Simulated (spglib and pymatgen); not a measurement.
TlPHO3 in P2₁/c

Space group P2₁/c (No. 14); a = 5.758 Å, b = 8.447 Å, c = 8.017 Å, α = γ = 90.00°, β = 94.79°

```json
[
 {"atom": "Tl", "site": "4e", "symmetry": "1", "x": "0.0415", "y": "0.7564", "z": "0.0932"},
 {"atom": "H", "site": "4e", "symmetry": "1", "x": "0.4405", "y": "0.1458", "z": "0.1934"},
 {"atom": "P", "site": "4e", "symmetry": "1", "x": "0.4788", "y": "0.4506", "z": "0.1254"},
 {"atom": "O", "site": "4e", "symmetry": "1", "x": "0.2243", "y": "0.4671", "z": "0.1617"},
 {"atom": "O", "site": "4e", "symmetry": "1", "x": "0.5818", "y": "0.2832", "z": "0.1279"},
 {"atom": "O", "site": "4e", "symmetry": "1", "x": "0.3533", "y": "0.0552", "z": "0.2484"}
]
```

Q: Generate every atomic position in the conventional cell.

A: 24 atoms, in fractional coordinates:

```csv
atom,x,y,z
Tl,0.0415,0.7436,0.5932
Tl,0.0415,0.7564,0.0932
Tl,0.9585,0.2436,0.9068
Tl,0.9585,0.2564,0.4068
H,0.4405,0.1458,0.1934
H,0.4405,0.3542,0.6934
H,0.5595,0.6458,0.3066
H,0.5595,0.8542,0.8066
P,0.4788,0.0494,0.6254
P,0.4788,0.4506,0.1254
P,0.5212,0.5494,0.8746
P,0.5212,0.9506,0.3746
O,0.2243,0.0329,0.6617
O,0.2243,0.4671,0.1617
O,0.7757,0.5329,0.8383
O,0.7757,0.9671,0.3383
O,0.4182,0.7168,0.8721
O,0.4182,0.7832,0.3721
O,0.5818,0.2168,0.6279
O,0.5818,0.2832,0.1279
O,0.3533,0.0552,0.2484
O,0.3533,0.4448,0.7484
O,0.6467,0.5552,0.2516
O,0.6467,0.9448,0.7516
```

Structure: Materials Project mp-1190230, relaxed with DFT. Worked out with spglib and pymatgen to 0.01 Å.
